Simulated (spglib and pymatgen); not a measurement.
Film: Li2B2Rh3, Pbam (No. 55), a = 5.7583 Å, b = 9.4491 Å, c = 2.8306 Å, α = β = γ = 90.00°.

Substrate: GaAs, F-43m (No. 216), a = b = c = 5.7502 Å, α = β = γ = 90.00°; face (001).

How well do low-index faces of Li2B2Rh3 match GaAs (001)? Give a small common cell within about 3 % in length and 1 % in angle.

Several could match; the one computed here: lattice matching after Zur and McGill, cells up to 250 Å², about 3 % in length and 1 % in angle, strain as put on the film; geometry alone, chemistry at the interface ignored.

```csv
film face,film meshes,substrate meshes,area (Å²),side 1 (Å),side 2 (Å),angle (°),strain 1 (%),strain 2 (%)
(100),6,10,165.3,5.75,28.75,90.0,+1.6,+1.4
(010),2,2,33.1,5.75,5.75,90.0,+1.6,-0.1
(001),3,10,165.3,5.75,28.75,90.0,-0.1,+1.4
(110),none,–,–,–,–,–,–,–
```

GaAs: Coordinates from mp-2534 of the Materials Project (computed, not measured).

Coordinates from mp-605839 of the Materials Project (computed, not measured). (spglib and pymatgen; tolerance 0.01 Å.)
